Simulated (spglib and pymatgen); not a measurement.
Film: Y2CdGe2, P4/mbm (No. 127), a = b = 7.3108 Å, c = 4.1877 Å, α = β = γ = 90.00°.

Substrate: CaF2, Fm-3m (No. 225), a = b = c = 5.5160 Å, α = β = γ = 90.00°; face (110).

Task: How well do low-index faces of Y2CdGe2 match CaF2 (110)? Give a small common cell within about 3 % in length and 1 % in angle.

Result: Several could match; the one computed here: lattice matching after Zur and McGill, cells up to 250 Å², about 3 % in length and 1 % in angle, strain as put on the film; geometry alone, chemistry at the interface ignored.

```
film face  film meshes  substrate meshes  area (Å²)  side 1 (Å)  side 2 (Å)  angle (°)  strain 1 (%)  strain 2 (%)
---------  -----------  ----------------  ---------  ----------  ----------  ---------  ------------  ------------
(001)             none                 –          –           –           –          –             –             –
(100)                7                10      215.2       11.03       19.50       90.0          -0.8          +1.2
(110)             none                 –          –           –           –          –             –             –
(101)             none                 –          –           –           –          –             –             –
```

CaF2: The structure is the DFT-relaxed one (GGA, GGA+U or r2SCAN) of Materials Project entry mp-2741.

The structure is the DFT-relaxed one (GGA, GGA+U or r2SCAN) of Materials Project entry mp-1079785. Worked out with spglib and pymatgen to 0.01 Å.
